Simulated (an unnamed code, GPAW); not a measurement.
# STM contrast on C/Cd(0001), part 2 of 3

Aim: Tersoff-Hamann images of C/Cd(0001) at several biases.

GPAW 26.7.0 and the unnamed code; GPAW, PAW setups; slab in vacuum (the session's first sound run).

So far, dipole along the normal (e·Å): step 2 (relaxing the atoms) -0.127; step 3 (bands at fixed density, height 3 Å, STM [-1.5, 2.0] V) -0.126.

### Step 4. A second plane-wave code

A second program with its own datasets checks the number independently.

This step: unnamed-code plane waves; slab in vacuum with a dipole correction (unnamed code).

The input, input.yaml:

```yaml
crystal:
  lattice:
    - [2.98, 0.0, 0.0]
    - [1.49, 2.5807557033, 0.0]
    - [0.0, 0.0, 27.8015022976]
  atoms:
    - { symbol: Cd, position: [0.6666674033, 0.6666651934, 0.3237235133] }
    - { symbol: Cd, position: [0.0, 0.0, 0.4248022238] }
    - { symbol: Cd, position: [0.6666674033, 0.6666651934, 0.5248790909] }
    - { symbol: Cd, position: [0.0, 0.0, 0.6235134575] }
    - { symbol: C, position: [0.3333337017, 0.3333325967, 0.6820125888] }
kpoints:
  mp_grid: { grid: [12, 12, 1] }
hamiltonian:
  xc: pbe
scf:
  occupations: { method: fermi_dirac, width: 0.1 }
efield:
  axis: 3
  dipole_correction: true
  ramp_width: 0.05
output:
  forces: true
  band_densities: [{ e_range: [-1.5, 0] }, { e_range: [0, 2.0] }]
  write_potential: true
  write_density: true
  volumetric_format: npy
  elf: true
```

Run with:

```bash
$ dft run input.yaml --threads 4 --pin off --max-ram 8192MiB --backend cpu --events-out ev --progress --plain --runs-dir out
```

Numbers of over 12 decimals in the logs are rounded to 6 here.

What it wrote:

```text
Warning: the atoms were moved onto the symmetric positions of the space group found under crystal.symmetry.tolerance 1.0e-5 (fractional; no operation is sought that the atoms, as they stand in a round, miss by more than twice it, and no atom is moved by as much as it), and the run uses the moved positions. Before a round's move an operation carried an atom to 3.29e-6 Å from where it should land, the largest such dist [...]
Engine: dft, x86_64-unknown-linux-gnu
Pseudopotentials: kind: paw
Pseudopotential: Cd, paw, valence charge 20, recommended cutoff 420 eV (normal), Cd.paw
Pseudopotential: C, paw, valence charge 4, recommended cutoff 420 eV (normal), C.paw
Functional definition: PBE
  parameter kappa = 0.804
  parameter beta = 0.066725
  exchange = pbe_x(kappa = kappa, mu = beta*pi^2/3)
  correlation = pbe_c(beta = beta)
Crystal: 5 atoms, lattice volume = 213.812 Å³
Basis set: ecut = 420 eV, 4077 PW (Γ), exchange–correlation on 40×40×384 points (8 copies of the dense FFT grid, shifted against one another)
Bands: 51, of which v1, the nominal top of the filled ones, is band 42 counted from 1 (41 counted from 0)
Symmetry: 6 space group operations
Space group: P3m1 (ITA 156), of the structure as read, at distance tolerance 6.0e-5 Å
k-points: 19 of 144 (time reversal used)
Non-local potential: Cd, projectors of the file, l = 0: 3, l = 1: 2, l = 2: 2, l = 3: 1
Non-local potential: C, projectors of the file, l = 0: 2, l = 1: 2, l = 2: 1
PAW form: soft (Blöchl's): semilocal exchange-correlation on the pseudo side does not see the compensation charge
PAW one-centre angular grid: Cd, 590 points (default); XC on 64 Gauss nodes
PAW one-centre angular grid: C, 110 points (default); XC on 64 Gauss nodes
Initial density: superposition of atomic densities (neutral atoms: chi_scale 0, normalization atom), corrected by the library's trained network
Initial wavefunctions: pseudopotential atomic-orbital guess
Functional: x = pbe(κ = 0.804, μ = 0.219515), c = pbe(β = 0.066725)
SCF iter   1: F=—  HF=-33263.107819 eV  |F-HF|=—  |Δ(HF+E_count)|=         —  Δρ=2.31e-3  dr2=1.01e-1  ethr=1.77e-3  p=-0.123 e·Å  D=-1.04e-1 V/Å  ΔV_dip=2.89 eV  dr2_dipole=4.27e-2  V_vac-E_F(+/−)=6.65/3.75 eV  ⟨swp⟩=11.5  Hψ=4773  notcnv=0  defer=10
efield: sawtooth ramp at fractional position 0.9779 (placed from the atoms, in the widest stretch of the axis that holds none; the zero of the levels goes with the place), width 0.0500; the density the first Hamiltonian is built on has a dipole p = -0.123 e·Å; the dipole correction subtracts the counter field D = -1.04e-1 V/Å, which shifts the + side's vacuum level by +2.89 eV against the − side's; the planar-averaged density in the ramp window peaks in size at 1.7e-5 e/Å³
preconditioner: auto → LDOS  [metal: Δε(μ)=0.135 eV  Ē_g=11.690 eV  σ=0.100 eV  W_gap=0.30  n_scr=20 (ndim 8)  ℏωp=18.3 eV  f_vac=0.532  D(μ)=1.66/eV (n_scr^D=10)  β→1.0]
SCF iter   2: F=—  HF=-33263.108564 eV  |F-HF|=—  |Δ(HF+E_count)|=   7.45e-4  Δρ=1.86e-3  dr2=1.20e-2  ethr=1.20e-4  p=-0.124 e·Å  D=-1.05e-1 V/Å  ΔV_dip=2.92 eV  dr2_dipole=1.53e-3  V_vac-E_F(+/−)=6.72/3.81 eV  ⟨swp⟩=3.1  Hψ=1730  notcnv=0  defer=20
SCF iter   3: F=—  HF=-33263.106768 eV  |F-HF|=—  |Δ(HF+E_count)|=   1.80e-3  Δρ=6.37e-4  dr2=1.85e-3  ethr=1.43e-5  p=-0.126 e·Å  D=-1.07e-1 V/Å  ΔV_dip=2.97 eV  dr2_dipole=4.81e-4  V_vac-E_F(+/−)=6.70/3.74 eV  ⟨swp⟩=2.0  Hψ=1509  notcnv=0  defer=20
SCF iter   4: F=—  HF=-33263.106479 eV  |F-HF|=—  |Δ(HF+E_count)|=   2.89e-4  Δρ=1.58e-4  dr2=1.19e-4  ethr=2.21e-6  p=-0.126 e·Å  D=-1.07e-1 V/Å  ΔV_dip=2.97 eV  dr2_dipole=2.74e-5  V_vac-E_F(+/−)=6.71/3.74 eV  ⟨swp⟩=2.2  Hψ=1473  notcnv=0  defer=20
SCF iter   5: F=—  HF=-33263.106476 eV  |F-HF|=—  |Δ(HF+E_count)|=   3.47e-6  Δρ=5.02e-5  dr2=7.41e-6  ethr=1.41e-7  p=-0.127 e·Å  D=-1.07e-1 V/Å  ΔV_dip=2.98 eV  dr2_dipole=1.94e-7  V_vac-E_F(+/−)=6.72/3.74 eV  ⟨swp⟩=2.2  Hψ=1430  notcnv=0  defer=20
SCF iter   6: F=—  HF=-33263.106670 eV  |F-HF|=—  |Δ(HF+E_count)|=   1.94e-4  Δρ=1.97e-5  dr2=9.60e-7  ethr=8.82e-9  p=-0.127 e·Å  D=-1.07e-1 V/Å  ΔV_dip=2.98 eV  dr2_dipole=5.86e-8  V_vac-E_F(+/−)=6.72/3.74 eV  ⟨swp⟩=2.6  Hψ=1804  notcnv=0  defer=20
SCF iter   7: F=-33263.106671 eV  HF=-33263.106670 eV  |F-HF|=2.93e-7  |Δ(HF+E_count)|=   7.98e-7  Δρ=6.44e-6  dr2=8.41e-8  ethr=1.19e-10  p=-0.127 e·Å  D=-1.07e-1 V/Å  ΔV_dip=2.98 eV  dr2_dipole=1.05e-9  V_vac-E_F(+/−)=6.72/3.74 eV  ⟨swp⟩=17.1  Hψ=8283  notcnv=0
SCF 1 converged in 7 iterations: F = -33263.106671 eV  dr2 = 8.41e-8
  greatest PAW one-centre occupation: 1.000 electrons in one spin orbital (limit 2), on the Cd atom at site 3 (counted from 0), in its partial waves of l = 0
NSCF: frozen V_eff on 5 k-points
efield: sawtooth ramp at fractional position 0.9779 (kept from the solve that this one continues, or follows in the run), width 0.0500; the density the first Hamiltonian is built on has a dipole p = -0.127 e·Å; the dipole correction subtracts the counter field D = -1.07e-1 V/Å, which shifts the + side's vacuum level by +2.98 eV against the − side's; the planar-averaged density in the ramp window peaks in size at 1.0e-7 e/Å³
WARN: The input density's exchange-correlation potential varies sharply where the density is thin. Do not read a vacuum level from v_tot or v_xc, or from such a field of the output density. On a cell that repeats whose density bears no net charge and no dipole along the vacuum's axis use v_es (v_loc + v_h of the components); under efield.dipole_correction with no amplitude use v_es + v_field, which holds any external [...]
SCF converged after 7 iterations
Free energy (F): -33263.106671 eV
Harris-Foulkes:  -33263.106670 eV  (|F-HF|=2.93e-7)
Internal energy: -33263.049085 eV  (E = F + TS)
E sigma→0 (E₀):  -33263.077878 eV
Entropy (-TS):   -0.057586 eV (-11.517 meV/atom)
Fermi energy:    3.259259 eV
Dipole field:    D = -0.107200 V/Å  (p = -0.126667 e·Å, saw-weighted, corrected)
Work function:   Φ+ = 6.7183 eV   Φ− = 3.7380 eV
Levels:          The Fermi level and band energies are counted from a zero that moves with the ramp; work functions are not
--- Per-component energies (eV) ---
  E_band       = -2500.930801
  E_kinetic    = 2094.390077
  E_local      = -145595.190555  (includes V_loc(G=0)·N_el)
  E_nonlocal   = 156.798770
  E_hartree    = 71973.537574
  E_xc         = -753.502154
  E_vxc        = -944.105235  (∫ρ·V_xc dr)
  E_paw        = -16424.376797  (= ΣΔE_a)
  E_vpaw       = -2155.215450  (= ΣTr[D̂ρ^β])
  E_aug_tail   = 0.000058  (compensation charges beyond the density's cutoff)
  E_efield     = 0.006789  (sawtooth field / dipole correction)
  E_vefield    = -4.678939  (∫n·V_field dr)
  E_ewald      = 55285.287151
  E_smearing   = -0.057586  (= −TS)
  E_closure    = 0.000000  (closes the sum)
  Σ components = -33263.106671   (vs F -33263.106671, Δ=0.00e0)
--- Forces (eV/Å), atoms counted from 1 ---
  atom   1  Cd    -0.00000000    -0.00000000    -0.10895363
  atom   2  Cd    -0.00000000     0.00000000     0.00593364
  atom   3  Cd     0.00000000    -0.00000000     0.01848106
  atom   4  Cd     0.00000000    -0.00000000     0.03250318
  atom   5  C      0.00000000    -0.00000000     0.05212374
  max |Σ_I F_I| component: 8.80e-5 eV/Å
--- Band table (eV; the first three rows and the last of 19) ---
  k-point 0: bands = [... 38 lower, -4.2142, -2.5350, -0.4226, 1.4664, 3.5252, 5.6256, 5.6256, 5.9467, ... 5 higher]
  k-point 1: bands = [... 38 lower, -4.0024, -2.3468, -0.2910, 1.6424, 3.6783, 5.2193, 5.5498, 6.1220, ... 5 higher]
  k-point 2: bands = [... 38 lower, -3.4510, -1.8263, 0.0840, 2.1571, 4.0557, 4.3561, 5.3466, 6.5635, ... 5 higher]
  k-point 18: bands = [... 38 lower, 1.6130, 3.1940, 3.4636, 3.4886, 4.0266, 4.3581, 4.6455, 5.1234, ... 5 higher]
--- Band densities, each state counted as filled ---
  window                                       electrons  max residual (eV)  cut levels
  e_range: [-1.5, 0]                            3.111111             3.4e-9           0
  e_range: [0, 2]                               5.180556             3.7e-4           0
```

The job ended after 5.4 s (4 threads of Intel Xeon Platinum 8488C (Sapphire Rapids), shared host; peak memory 0.66 GiB).

Numbers from this step:

```
free energy                     : -33263.1067 eV
smearing term TS                : 0.05759 eV
symmetry operations             : 6
upper work function             : 6.718 eV
lower work function             : 3.738 eV
dipole along the normal         : -0.1267 e·Å
dipole field                    : -0.1072 V/Å
vacuum level above              : 9.978 eV
vacuum level below              : 6.997 eV
corrugation e range -1.5 0 3    : 0.2028 Å
decay e range -1.5 0            : 1.552 Å⁻¹
apparent barrier e range -1.5 0 : 9.179 eV, hbar² kappa² / 2m (holds the in-plane momentum too)
corrugation e range 0 2 3       : 0.1682 Å
decay e range 0 2               : 1.350 Å⁻¹
apparent barrier e range 0 2    : 6.944 eV, hbar² kappa² / 2m (holds the in-plane momentum too)
```

The electrostatic potential energy of an electron (with the applied field's), less the Fermi level, planar mean oscillates, so the rows of the table below give means over windows of 1 Å about each position, cut where the curve ends. Its maxima inside the range that stand out by 2 % of the span (Å: eV): 10.4: 1.14, 13.2: 1.01, 15.9: 0.893, 18.4: -2.59, 27.1: 6.72. Its minima: 9.0: -11.1, 11.9: -11.2, 14.6: -11.3, 17.4: -11.1, 19.0: -7.50.

Electrostatic potential energy of an electron (with the applied field's), less the Fermi level, planar mean against z; means over each step:

| z (Å) | electrostatic potential energy of an electron (with the applied field's), less the Fermi level, planar mean (eV) |
| --- | --- |
| 0 | 4.85 |
| 1 | 3.83 |
| 2 | 3.74 |
| 3 | 3.74 |
| 4 | 3.74 |
| 5 | 3.73 |
| 6 | 3.70 |
| 7 | 3.33 |
| 8 | -1.22 |
| 9 | -9.73 |
| 10 | -1.80 |
| 11 | -3.64 |
| 12 | -9.51 |
| 13 | -0.591 |
| 14 | -6.14 |
| 15 | -8.05 |
| 16 | -0.205 |
| 17 | -8.55 |
| 18 | -5.88 |
| 19 | -4.73 |
| 20 | 5.11 |
| 21 | 6.66 |
| 22 | 6.72 |
| 23 | 6.72 |
| 24 | 6.72 |
| 25 | 6.72 |
| 26 | 6.72 |
| 27 | 6.61 |

The valence density, planar mean oscillates, so the rows of the table below give means over windows of 2.75 Å about each position, cut where the curve ends. Its maxima inside the range that stand out by 2 % of the span (Å: e/Å³): 9.0: 2.71, 11.9: 2.67, 14.6: 2.70, 17.4: 2.70, 19.0: 0.414. Its minima: 10.4: 0.106, 13.2: 0.111, 15.9: 0.117, 18.4: 0.348.

The valence density, planar mean by z; means over each step:

| z (Å) | valence density, planar mean (e/Å³) |
| --- | --- |
| 4.12 | 3.7e-5 |
| 6.88 | 0.0435 |
| 9.62 | 0.937 |
| 12.38 | 0.942 |
| 15.12 | 0.946 |
| 17.88 | 1.04 |
| 20.62 | 0.0597 |
| 23.38 | 1.1e-5 |

E_range_-1.5_0. Planar mean of the window's density against height over the top atom:

| height over the top atom (Å) | planar mean of the window's density (e/Å³) |
| --- | --- |
| 1.50 | 0.00690 |
| 1.70 | 0.00376 |
| 1.90 | 0.00204 |
| 2.10 | 0.00111 |
| 2.30 | 6.0e-4 |
| 2.70 | 1.7e-4 |
| 2.90 | 9.4e-5 |
| 3.10 | 5.0e-5 |
| 3.30 | 2.7e-5 |
| 3.50 | 1.5e-5 |
| 3.70 | 7.8e-6 |
| 3.90 | 4.2e-6 |
| 4.10 | 2.2e-6 |
| 4.30 | 1.2e-6 |
| 4.50 | 6.5e-7 |
| 4.90 | 1.9e-7 |
| 5.10 | 1.0e-7 |
| 5.30 | 5.5e-8 |
| 5.50 | 3.0e-8 |
| 5.70 | 1.6e-8 |
| 5.90 | 8.8e-9 |
| 6.10 | 4.8e-9 |
| 6.30 | 2.6e-9 |
| 6.50 | 1.4e-9 |
| 6.70 | 7.5e-10 |
| 7.10 | 2.1e-10 |
| 7.30 | 1.0e-10 |
| 7.50 | 4.7e-11 |
| 7.70 | 1.9e-11 |
| 7.90 | 6.7e-12 |

Density over a1 and a2. Constant height 3 Å over the top atom, window e_range_-1.5_0.

Values in units of 1e-5 e/Å³, 12 rows by 16 columns, each cell a mean:
```
5.3 5.4 5.5 5.6 5.9 6.2 6.4 6.6 6.7 6.7 6.6 6.4 6.1 5.9 5.6 5.4
5.7 5.7 5.7 5.7 5.8 5.9 6.0 6.1 6.2 6.2 6.2 6.1 6.0 5.9 5.8 5.7
6.2 6.2 6.2 6.2 6.1 6.1 6.0 5.9 5.9 5.8 5.8 5.8 5.9 5.9 6.0 6.1
6.8 7.0 7.1 7.1 7.0 6.8 6.5 6.3 6.0 5.8 5.7 5.7 5.8 6.0 6.2 6.5
7.2 7.6 7.9 8.0 7.9 7.7 7.3 6.9 6.4 6.1 5.9 5.7 5.8 6.0 6.3 6.8
7.5 8.0 8.5 8.8 8.9 8.7 8.3 7.8 7.1 6.6 6.2 5.9 5.8 6.0 6.4 6.8
7.4 8.1 8.7 9.2 9.6 9.5 9.2 8.7 8.0 7.3 6.7 6.2 5.9 6.0 6.2 6.7
7.0 7.8 8.5 9.1 9.7 9.8 9.7 9.3 8.6 7.9 7.2 6.5 6.1 5.9 6.0 6.4
6.5 7.2 7.9 8.6 9.3 9.7 9.7 9.5 8.9 8.3 7.5 6.8 6.2 5.9 5.8 6.0
5.9 6.4 7.0 7.7 8.4 8.9 9.2 9.2 8.8 8.3 7.7 7.0 6.3 5.9 5.6 5.6
5.5 5.8 6.2 6.8 7.4 7.9 8.3 8.4 8.3 8.0 7.5 6.9 6.3 5.8 5.5 5.4
5.3 5.4 5.7 6.0 6.6 7.0 7.3 7.6 7.6 7.4 7.2 6.8 6.2 5.8 5.5 5.3
```
Columns: a1 from 0 to 0.95; rows upwards: a2 from 0 to 0.95.

Tip height over the top atom over a1 and a2. Constant current at the density 6.877e-05 e/Å^3, window e_range_-1.5_0.

Ten even steps from '_' (2.90 Å) to '@' (3.11 Å):
```
________..::----============----::..____
________....::::--------------::::....__
..............::::::::::::::::::::......
::::::::::::::::::::::::::::::::::::::::
--------------::::::............::::::--
==============----::::..........::::----
==++++++++++++====--::::........::::--==
++******##******++==--::::......::::--==
++**############**++==--::::....::::--==
++**##%%%%%%%%%%##**++==--::::..::::--==
++**##%%@@@@@@@@%%##**++==--::::::::--==
++**##%%@@@@@@@@@@%%##**++==--::::::--==
==**##%%@@@@@@@@@@@@%%##**==--::::::::--
==++**##%%@@@@@@@@@@%%##**++==--::..::--
--==++**##%%@@@@@@@@%%##**++==--::....::
::--==++####%%@@@@@@%%####++==--::......
..::--==++**##%%%%%%%%##**++==--::..____
__..::--==++**##########**++==--::..____
____..::--==++************++==--::..____
______..::--====++++++++++====--::..____
```
Columns: a1 from 0 to 0.95; rows upwards: a2 from 0 to 0.95.

E_range_0_2. The planar mean of the window's density by height over the top atom:

| height over the top atom (Å) | planar mean of the window's density (e/Å³) |
| --- | --- |
| 1.50 | 0.00683 |
| 1.70 | 0.00389 |
| 1.90 | 0.00224 |
| 2.10 | 0.00130 |
| 2.30 | 7.5e-4 |
| 2.50 | 4.4e-4 |
| 2.70 | 2.6e-4 |
| 2.90 | 1.5e-4 |
| 3.10 | 8.7e-5 |
| 3.30 | 5.1e-5 |
| 3.50 | 3.0e-5 |
| 3.70 | 1.7e-5 |
| 3.90 | 1.0e-5 |
| 4.10 | 5.8e-6 |
| 4.30 | 3.4e-6 |
| 4.50 | 2.0e-6 |
| 4.70 | 1.2e-6 |
| 4.90 | 6.8e-7 |
| 5.10 | 4.0e-7 |
| 5.30 | 2.3e-7 |
| 5.50 | 1.4e-7 |
| 5.70 | 8.0e-8 |
| 5.90 | 4.8e-8 |
| 6.10 | 2.8e-8 |
| 6.30 | 1.7e-8 |
| 6.50 | 1.0e-8 |
| 6.70 | 6.5e-9 |
| 6.90 | 4.2e-9 |
| 7.10 | 3.0e-9 |
| 7.30 | 2.3e-9 |
| 7.50 | 2.2e-9 |
| 7.70 | 2.4e-9 |
| 7.90 | 3.1e-9 |

Density over a1 and a2. Constant height 3 Å over the top atom, window e_range_0_2.

Values in units of 1e-4 e/Å³, 12 rows by 16 columns, each cell a mean:
```
1.0 1.0 1.0 1.0 1.0 1.1 1.1 1.1 1.1 1.1 1.1 1.1 1.1 1.0 1.0 1.0
1.0 1.0 1.0 1.0 1.0 1.0 1.0 1.0 1.0 1.0 1.0 1.0 1.0 1.0 1.0 1.0
1.1 1.1 1.1 1.1 1.1 1.0 1.0 1.0 1.0 1.0 1.0 1.0 1.0 1.0 1.0 1.1
1.1 1.2 1.2 1.2 1.2 1.1 1.1 1.0 1.0 1.0 1.0 1.0 1.0 1.0 1.0 1.1
1.2 1.2 1.3 1.3 1.3 1.2 1.2 1.1 1.1 1.0 1.0 1.0 1.0 1.0 1.1 1.1
1.2 1.3 1.3 1.4 1.4 1.4 1.3 1.2 1.2 1.1 1.0 1.0 1.0 1.0 1.1 1.1
1.2 1.3 1.4 1.4 1.5 1.5 1.4 1.4 1.3 1.2 1.1 1.0 1.0 1.0 1.0 1.1
1.2 1.3 1.3 1.4 1.5 1.5 1.5 1.4 1.4 1.3 1.2 1.1 1.0 1.0 1.0 1.1
1.1 1.2 1.3 1.4 1.4 1.5 1.5 1.5 1.4 1.3 1.2 1.1 1.1 1.0 1.0 1.0
1.0 1.1 1.2 1.3 1.3 1.4 1.4 1.4 1.4 1.3 1.3 1.2 1.1 1.0 1.0 1.0
1.0 1.0 1.1 1.1 1.2 1.3 1.3 1.3 1.3 1.3 1.2 1.2 1.1 1.0 1.0 1.0
1.0 1.0 1.0 1.1 1.1 1.2 1.2 1.2 1.2 1.2 1.2 1.1 1.1 1.0 1.0 1.0
```
Columns: a1 from 0 to 0.95; rows upwards: a2 from 0 to 0.95.

Tip height over the top atom over a1 and a2. Constant current at the density 1.142e-04 e/Å^3, window e_range_0_2.

Ten even steps from '_' (2.93 Å) to '@' (3.10 Å):
```
______....::::------====------::::....__
............::::::::::::::::::::::......
........................................
::::::::::::::..........__..........::::
------------::::....____________....::::
--==========----::....__________....::--
==++++++++++++==--::....________....::--
++++****##****++++--::..__________..::--
++**############**++==::....____....::==
++**##%%%%%%%%%%##**++==::....__....::==
++**##%%@@@@@@@@%%##**++--::........::--
++**##%%@@@@@@@@@@%%##**++--::......::--
==++##%%@@@@@@@@@@@@%%##++==--::....::--
--++**##%%@@@@@@@@@@%%##**++--::::..::::
--==++**##%%@@@@@@@@%%##**++==--::....::
::--==++####%%@@@@@@%%####++==--::......
..::--==++**##%%%%%%%%##**++==--::......
....::--==++**##########**++==--::....__
__....::--==++++********++++==--::....__
____....::----==++++++++++==----::....__
```
Columns: a1 from 0 to 0.95; rows upwards: a2 from 0 to 0.95.

Force by atom:

| atom | x (eV/Å) | y (eV/Å) | z (eV/Å) | size |
| --- | --- | --- | --- | --- |
| Cd1 | 0.000 | 0.000 | -0.109 | 0.109 |
| Cd2 | 0.000 | 0.000 | 0.006 | 0.006 |
| Cd3 | 0.000 | 0.000 | 0.018 | 0.018 |
| Cd4 | 0.000 | 0.000 | 0.033 | 0.033 |
| C5 | 0.000 | 0.000 | 0.052 | 0.052 |

(Part 2 of 3 ends here.)

[Logs are printed without paths, hosts, clocks, repeated set-up lines and the standing remarks that a program may print on its own settings, such as how far it seeks lower states.]

[Hosts, paths, dates, database ids (printed as entryN), source tags and the programs' standing remarks are cut or masked in the printed files.]
